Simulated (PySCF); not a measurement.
Gas-phase reaction: Al(OH)3 ⇌ AlOH + H2 + O2

Computed with PySCF and rigid-rotor harmonic-oscillator thermochemistry at 1 bar. S°(298 K) at PBE0/def2-TZVP differs from the NASA 1993 table for AlOH (+24 J/mol/K); whether the harmonic model or the table's entry is off was not settled. † marks an energy on the PBE0/def2-TZVP geometry and frequencies; other levels use their own. MP2 and CCSD(T) freeze the core. Open shells (unrestricted): O2 (multiplicity 3); the rest are closed-shell singlets. B3LYP is the form with VWN-RPA correlation. Al(OH)3: computed as isolated molecules; such fragments, hydroxides, amides, oligomers or adducts are transient or little studied in the gas. MP2 isn't extrapolated to the basis-set limit; its ΔH°(298 K) is 767.1 kJ in def2-SVP and 834.6 kJ in def2-TZVPP. CCSD(T) isn't extrapolated to the basis-set limit; its ΔH°(298 K) is 726.2 kJ in def2-SVP and 791.1 kJ in def2-TZVPP. The harmonic model lacks anharmonicity and excited electronic states, which grow with temperature; levels with a mode under 35 cm⁻¹ are left out. Soft modes under 120 cm⁻¹ make the harmonic entropy rough for AlOH.

```
level               ΔE electronic, kJ  ΔH°(298 K), kJ  ΔS°(298 K), J/K  ΔG°(1200 K), kJ
------------------  -----------------  --------------  ---------------  ---------------
B3LYP/def2-TZVP†                  772             742              272              417
BLYP/def2-TZVP†                   732             702              272              377
CCSD(T)/def2-SVP†                 756             726              272              401
HF/def2-TZVP†                     750             720              272              395
MP2/def2-SVP†                     797             767              272              442
PBE/def2-SVP                      717             689              255              386
PBE/def2-TZVP†                    750             720              272              395
PBE0/def2-SVP†                    756             726              272              401
r2SCAN/def2-TZVP†                 797             767              272              442
ωB97X-V/def2-TZVP†                795             765              272              440
```
ΔH° is lowest at PBE/def2-SVP and highest at MP2/def2-SVP†. No reference value is set beside these.
